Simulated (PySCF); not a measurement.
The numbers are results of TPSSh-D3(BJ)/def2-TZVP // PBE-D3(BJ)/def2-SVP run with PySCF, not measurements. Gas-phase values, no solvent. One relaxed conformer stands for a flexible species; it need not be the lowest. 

Reference species: [Nb(OH)5] (neutral, multiplicity 1).

```
Quantity               Value
-------------------  -------
HOMO–LUMO gap        5.53 eV
coordination number        5
```

Changed species: [Nb(OH)3(NH2)2] (2 of 5 OH replaced by NH2; the reference has 0 of 5 OH replaced by NH2).

**Question.** Give the shifts of the HOMO–LUMO gap and coordination number.

**Answer.** the HOMO–LUMO gap decreases by 1.28 eV, to 4.25 eV; the coordination number stays essentially unchanged.
